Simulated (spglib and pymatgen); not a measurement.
Film: TbZrSb, I4/mmm (No. 139), a = b = 4.2802 Å, c = 16.6702 Å, α = β = γ = 90.00°.

Substrate: MgO, Fm-3m (No. 225), a = b = c = 4.1940 Å, α = β = γ = 90.00°; face (110).

### Question
Find a small coincidence cell for low-index faces of TbZrSb on MgO (110), and its misfit.

### Answer
Several could match; the one computed here: lattice matching after Zur and McGill, cells up to 250 Å², about 3 % in length and 1 % in angle, strain as put on the film; geometry alone, chemistry at the interface ignored.

| film face | film meshes | substrate meshes | area (Å²) | side 1 (Å) | side 2 (Å) | angle (°) | strain 1 (%) | strain 2 (%) |
|---|---|---|---|---|---|---|---|---|
| (001) | 5 | 7 | 87.1 | 4.19 | 20.76 | 90.0 | -2.0 | -3.0 |
| (100) | 2 | 11 | 136.8 | 4.19 | 32.62 | 90.0 | -2.0 | -2.2 |
| (110) | 1 | 4 | 49.8 | 5.93 | 8.90 | 70.5 | -2.0 | +0.3 |
| (101) | 3 | 9 | 111.9 | 8.90 | 12.93 | 76.7 | +0.3 | +0.7 |

MgO: The structure is the DFT-relaxed one (GGA, GGA+U or r2SCAN) of Materials Project entry mp-1265.

Coordinates from mp-4075 of the Materials Project (computed, not measured). Worked out with spglib and pymatgen to 0.01 Å.
